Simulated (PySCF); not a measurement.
disilene (H4Si2), SMILES [SiH2]=[SiH2]. Atoms are numbered in the order given.

```xyz
6

Si    -1.0774    -0.0670     0.0000
Si     1.0774     0.0670     0.0000
H     -1.8219     0.2774     1.2299
H     -1.8219     0.2774    -1.2299
H      1.8219    -0.2774    -1.2299
H      1.8219    -0.2774     1.2299
```

Coordinates come from a B3LYP-D3(BJ)/def2-TZVP optimisation.

Method: PBE/def2-TZVPD (PySCF).

Mulliken values depend strongly on the basis, most of all with diffuse functions as here. ESP charges are fitted to the potential on shells at 1.4 to 2.0 van der Waals radii. Atomic charges (e):

```json
[
 {"atom": "Si1", "Mulliken": "-0.04", "ESP fit": "…"},
 {"atom": "Si2", "Mulliken": "-0.04", "ESP fit": "…"},
 {"atom": "H3", "Mulliken": "0.02", "ESP fit": "…"},
 {"atom": "H4", "Mulliken": "0.02", "ESP fit": "…"},
 {"atom": "H5", "Mulliken": "0.02", "ESP fit": "…"},
 {"atom": "H6", "Mulliken": "0.02", "ESP fit": "…"}
]
```

Task: Some entries are withheld; supply them. (An estimate is asked for; the answer gives what the named calculation found.)

Result: 
- Si1, ESP fit: -0.12
- Si2, ESP fit: -0.12
- H3, ESP fit: 0.06
- H4, ESP fit: 0.06
- H5, ESP fit: 0.06
- H6, ESP fit: 0.06
